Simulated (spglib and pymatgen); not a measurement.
This cell was written in a non-standard basis with a shifted origin.

```cif
data_H6O12P4Rb2
_chemical_formula_sum 'H6 O12 P4 Rb2'
_space_group_name_H-M_alt 'P 1'
_space_group_IT_number 1
_cell_length_a 11.06300
_cell_length_b 8.63132
_cell_length_c 7.74604
_cell_angle_alpha 57.012
_cell_angle_beta 95.350
_cell_angle_gamma 138.592
loop_
_space_group_symop_operation_xyz
  'x, y, z'
loop_
_atom_site_label
_atom_site_type_symbol
_atom_site_fract_x
_atom_site_fract_y
_atom_site_fract_z
_atom_site_occupancy
H1 H 0.86321 0.41901 0.47266 1
H2 H 0.99381 0.89581 0.69546 1
H3 H 0.31271 0.76801 0.55976 1
H4 H 0.59021 0.64071 0.08716 1
H5 H 0.54431 0.54681 0.60836 1
H6 H 0.26681 0.67411 0.08096 1
O1 O 0.59551 0.61671 0.24496 1
O2 O 0.68721 0.30631 0.61756 1
O3 O 0.47291 0.00561 0.48686 1
O4 O 0.86361 0.78221 0.81806 1
O5 O 0.38411 0.30921 0.68126 1
O6 O 0.58571 0.68001 0.89966 1
O7 O 0.10051 0.44441 0.66506 1
O8 O 0.75651 0.87041 0.50306 1
O9 O 0.16981 0.00851 0.55056 1
O10 O 0.99341 0.53261 0.35006 1
O11 O 0.27131 0.63481 0.26846 1
O12 O 0.26151 0.69811 0.92316 1
P1 P 0.78921 0.89021 0.69006 1
P2 P 0.39071 0.25811 0.51826 1
P3 P 0.46631 0.05671 0.64986 1
P4 P 0.06781 0.42461 0.47806 1
Rb1 Rb 0.76641 0.22261 0.04996 1
Rb2 Rb 0.09061 0.09221 0.11816 1
```

### Question
What is the symmetry of this crystal? Give space group, standard cell and sites.

### Answer
Triclinic, point group -1, Pearson symbol aP24; the primitive cell holds 24 atoms. Sites, in one of the equivalent choices of origin:

Space group P-1 (No. 2); a = 7.3249 Å, b = 7.5386 Å, c = 7.8548 Å, α = 88.13°, β = 63.66°, γ = 62.80°

```json
[
 {"atom": "Rb", "site": "2i", "symmetry": "1", "x": "0.4689", "y": "0.1932", "z": "0.2273"},
 {"atom": "H", "site": "2i", "symmetry": "1", "x": "0.9864", "y": "0.1753", "z": "0.1784"},
 {"atom": "H", "site": "2i", "symmetry": "1", "x": "0.4137", "y": "0.7021", "z": "0.2264"},
 {"atom": "H", "site": "2i", "symmetry": "1", "x": "0.1502", "y": "0.2845", "z": "0.6731"},
 {"atom": "P", "site": "2i", "symmetry": "1", "x": "0.0349", "y": "0.9273", "z": "0.3615"},
 {"atom": "P", "site": "2i", "symmetry": "1", "x": "0.8388", "y": "0.5219", "z": "0.1279"},
 {"atom": "O", "site": "2i", "symmetry": "1", "x": "0.1824", "y": "0.0763", "z": "0.6098"},
 {"atom": "O", "site": "2i", "symmetry": "1", "x": "0.1202", "y": "0.0468", "z": "0.2077"},
 {"atom": "O", "site": "2i", "symmetry": "1", "x": "0.2490", "y": "0.7066", "z": "0.3038"},
 {"atom": "O", "site": "2i", "symmetry": "1", "x": "0.6320", "y": "0.6960", "z": "0.1150"},
 {"atom": "O", "site": "2i", "symmetry": "1", "x": "0.8382", "y": "0.3190", "z": "0.1346"},
 {"atom": "O", "site": "2i", "symmetry": "1", "x": "0.1412", "y": "0.4237", "z": "0.6897"}
]
```

Coordinates from mp-1190228 of the Materials Project (computed, not measured). Worked out with spglib and pymatgen to 0.01 Å.
